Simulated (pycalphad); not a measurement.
Source of the numbers: pycalphad with the COST 507 light-alloy database (1999); pressure 1 atm. The database dates from 1999; later assessments differ in places, in temperatures and in the compounds included. Amounts are mole fractions of atoms.

Question: Give the equilibrium state of Mg-10.51Cu-3.08Al (at.%) at 730 K.

Answer: hcp, fraction 0.750, with 0.04 Cu, 0.07 Al at.%; LAVES_C15, fraction 0.157, with 47.0 Cu, 19.4 Al at.%; CUMG2, fraction 0.094, with 33.3 Cu, no Al at.%.

Question: Give the equilibrium state of Mg-10.51Cu-3.08Al (at.%) at 810 K.

Answer: 
```
T = 810.00 K, P = 101325 Pa, N = 1 mol of atoms
G = -38676 J/mol, H = 19123 J/mol, S = 71.36 J/(mol K)  (SER reference)
chemical potentials (J/mol): Mg -34387, Cu -67726, Al -59878
phase             fraction      x(Mg)      x(Cu)      x(Al)
LIQUID              0.9336     0.8547     0.1126     0.0327
HCP_A3              0.0664     0.9956   0.000325     0.0041
```

Database names, with the compositions (at.%) that they take in these runs: LAVES_C15: Cu 43-47 Mg 33 Al 19-23; CUMG2: Mg 67 Cu 33. HCP_A3 is hcp. An entry "none" or "no" means that the model of the phase leaves that element out.
